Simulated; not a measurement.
A set of cells, compared by their work function (top / bottom face where they differ).

Cell A: a slab of VO2 (rutile, P4₂/mnm) cut along (110), 12 atoms, rectangular cell of 2.84 × 6.48 Å (18.4 Å²), symmetry Pmma within 0.02 Å, 6.0 Å thick under 16 Å of vacuum, in-plane vectors held at the crystal's; planes from bottom to top: (O | V2O2 | O) × 2; all atoms within 0.5 Å of the crystal's sites, in a cell too small to show a reconstruction; partly filled levels (a metallic host or states in the gap) with PBE; spin state with PBE: parallel moments, net moment 4.0 μB a cell, k-point mesh 10×5×1.
```xyz
12
Lattice="2.8386 0.0000 0.0000 0.0000 6.4822 0.0000 0.0000 0.0000 21.8386" Properties=species:S:1:pos:R:3 pbc="T T T"
V      0.0000     3.2411     9.6145
V      1.4193     0.0000     8.9685
O      0.0000     0.0000    10.4807
O      0.0000     0.0000     7.9170
O      1.4193     2.0135     9.1678
O      1.4193     4.4687     9.1678
V      0.0000     6.4822    12.2241
V      1.4193     3.2411    12.8701
O      0.0000     3.2411    13.9217
O      0.0000     3.2411    11.3579
O      1.4193     5.2546    12.6708
O      1.4193     1.2276    12.6708
```

Cell B: a slab of VO2 (rutile, P4₂/mnm) cut along (110), 24 atoms, rectangular cell of 2.84 × 6.48 Å (18.4 Å²), symmetry Pmma within 0.02 Å, 12.5 Å thick under 16 Å of vacuum, in-plane vectors held at the crystal's; planes from bottom to top: (O | V2O2 | O) × 4; all atoms within 0.5 Å of the crystal's sites, in a cell too small to show a reconstruction; partly filled levels (a metallic host or states in the gap) with PBE; spin state with PBE: parallel moments, net moment 8.0 μB a cell, k-point mesh 10×5×1.
```yaml
crystal:
  lattice:
    - [2.83862, 0.00000, 0.00000]
    - [0.00000, 6.48219, 0.00000]
    - [0.00000, 0.00000, 28.32082]
  atoms:
    - { symbol: V, position: [0.00000, 0.50000, 0.33587] }
    - { symbol: V, position: [0.50000, 0.00000, 0.31717] }
    - { symbol: O, position: [0.00000, 0.00000, 0.36868] }
    - { symbol: O, position: [0.00000, 0.00000, 0.27955] }
    - { symbol: O, position: [0.50000, 0.31043, 0.32116] }
    - { symbol: O, position: [0.50000, 0.68957, 0.32116] }
    - { symbol: V, position: [0.00000, 0.00000, 0.43296] }
    - { symbol: V, position: [0.50000, 0.50000, 0.44860] }
    - { symbol: O, position: [0.00000, 0.50000, 0.49082] }
    - { symbol: O, position: [0.00000, 0.50000, 0.39698] }
    - { symbol: O, position: [0.50000, 0.80033, 0.44055] }
    - { symbol: O, position: [0.50000, 0.19967, 0.44055] }
    - { symbol: V, position: [0.00000, 0.50000, 0.56704] }
    - { symbol: V, position: [0.50000, 0.00000, 0.55140] }
    - { symbol: O, position: [0.00000, 0.00000, 0.60302] }
    - { symbol: O, position: [0.00000, 0.00000, 0.50918] }
    - { symbol: O, position: [0.50000, 0.30033, 0.55945] }
    - { symbol: O, position: [0.50000, 0.69967, 0.55945] }
    - { symbol: V, position: [0.00000, 0.00000, 0.66413] }
    - { symbol: V, position: [0.50000, 0.50000, 0.68283] }
    - { symbol: O, position: [0.00000, 0.50000, 0.72045] }
    - { symbol: O, position: [0.00000, 0.50000, 0.63132] }
    - { symbol: O, position: [0.50000, 0.81043, 0.67884] }
    - { symbol: O, position: [0.50000, 0.18957, 0.67884] }
```

Plane-wave PAW calculations with the program, its default PAW set, cutoff 420 eV, 500 eV for r2SCAN. The structures are at rest with PBE, within the held lattices; other levels are single points on them. Neutral cells; Fermi-Dirac smearing of at most 0.05 eV in the solids, energies taken to zero width. The lattices are those relaxed with PBE, so at other levels the solids can be strained, which adds to the spread. Larger cells are relaxed from a start prepared with the learned potential CHGNet till forces fall under 0.03 eV/Å, which some starts already meet. Cells are local rest points, mostly with their start's symmetry. The d electrons get no Hubbard U. No search over spin orders was made beyond those shown. No correction for cell size. A dispersion term ran beside these levels; it doesn't touch the electrons. Vacuum level less Fermi level; the slabs are metallic.

**Question.** Give the work function (top / bottom face where they differ) (eV) at the level r2SCAN, cell by cell.

**Answer.** 
| cell | r2SCAN |
|---|---|
| A | 5.59 |
| B | 5.84 |

With r2SCAN the top face's value of B exceeds that of A by 0.25 eV.

**Question.** And at the other levels?

**Answer.** 
```tsv
cell	PBE
A	5.33
B	5.45
```

With PBE the top face's value of B exceeds that of A by 0.12 eV.
